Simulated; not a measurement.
Input and output of a self-consistent single point for a (111) slab of Sr (cut from a parent of space group no. 225; 3 atoms in the cell) (unnamed code).

Method of the run: PBE (plane waves, PAW; the unnamed code).

```xyz
3
Lattice="4.2863 0.0000 0.0000 2.1432 3.7121 0.0000 0.0000 0.0000 20.9995" Properties=species:S:1:pos:R:3 pbc="T T T"
Sr     0.0000     0.0000     7.0000
Sr     2.1432     1.2374    10.4997
Sr     4.2863     2.4747    13.9995
```

Reference input (self-consistent single point, DFT, PBE, plane waves, default PAW files): basis.ecutwfc = 420 eV; kpoints.mp_grid.grid = 8 8 1; hamiltonian.xc = pbe; hamiltonian.pseudopotentials = {kind: paw} (the program's default PAW files); scf.occupations.method = fermi_dirac; scf.occupations.width = 0.1 eV. This run's input differs from it in these lines:

Input for the unnamed code:
```diff
@@ -12,3 +12,3 @@
 kpoints:
-  mp_grid: { grid: [8, 8, 1] }
+  mp_grid: { grid: [10, 10, 1] }
 hamiltonian:
```

Output, abridged:

```
SCF iter   1: F=—  HF=-10632.064651 eV  |F-HF|=—  |Δ(HF+E_count)|=         —  Δρ=1.96e-3  dr2=2.67e-1  ethr=1.77e-3  ⟨swp⟩=13.1  Hψ=4266  notcnv=0
all-band conjugate gradients solve this SCF's bands
automatic band count: the SCF goes on with 23 bands, as 19 were too few: the levels above may hold too much charge
preconditioner: auto → LDOS
SCF iter   2: F=—  HF=-10632.047138 eV  |F-HF|=—  |Δ(HF+E_count)|=   1.75e-2  Δρ=6.54e-4  dr2=5.48e-3  ethr=8.89e-4  ⟨swp⟩=3.0  Hψ=488  notcnv=0
   [... lines left out ...]
SCF iter   4: F=—  HF=-10632.047959 eV  |F-HF|=—  |Δ(HF+E_count)|=   2.89e-5  Δρ=1.44e-4  dr2=9.64e-5  ethr=3.24e-6  ⟨swp⟩=2.0  Hψ=487  notcnv=0
SCF iter   5: F=—  HF=-10632.047719 eV  |F-HF|=—  |Δ(HF+E_count)|=   2.40e-4  Δρ=4.24e-5  dr2=1.35e-5  ethr=3.21e-7  ⟨swp⟩=2.1  Hψ=473  notcnv=0
SCF iter   6: F=—  HF=-10632.047717 eV  |F-HF|=—  |Δ(HF+E_count)|=   1.70e-6  Δρ=6.89e-6  dr2=8.24e-7  ethr=4.51e-8  ⟨swp⟩=2.4  Hψ=524  notcnv=0
SCF iter   7: F=-10632.047718 eV  HF=-10632.047718 eV  |F-HF|=7.83e-9  |Δ(HF+E_count)|=   6.85e-8  Δρ=1.33e-6  dr2=2.66e-8  ethr=3.33e-10  ⟨swp⟩=10.1  Hψ=1799  notcnv=0
SCF 1 converged in 7 iterations: F = -10632.047718 eV  dr2 = 2.66e-8
Free energy (F): -10632.047718 eV
Internal energy: -10631.906631 eV  (E = F + TS)
E sigma→0 (E₀):  -10631.977174 eV
Entropy (-TS):   -0.141087 eV (-47.029 meV/atom)
Fermi energy:    1.279309 eV
--- Forces (eV/Å), atoms counted from 1 ---
  atom   1  Sr    -0.00000000    -0.00000000     0.06724547
  atom   2  Sr     0.00000000     0.00000000     0.00000000
  atom   3  Sr     0.00000000     0.00000000    -0.06724547
--- Stress (GPa, compression-positive) ---
       -0.070779      -0.000000      -0.000000
       -0.000000      -0.070779      -0.000000
       -0.000000      -0.000000      -0.225230
  P = ⅓ Tr σ = -0.1223 GPa (-1.223 kbar)
  The stress holds the Pulay correction. Without it, at fixed plane waves, as pw.x and ABINIT print it: P = -0.1231 GPa
```

The run converged in 7 iterations. Against the reference run the free energy is nearly the same (within 1 meV/atom) and the largest force goes from 0.077 to 0.067 eV/Å.

The starting cell has typed, rounded lattice constants, without a prior relaxation at this level. The slab is cut from that crystal, and its faces are unrelaxed. Its lattice was rescaled by up to half a per cent.
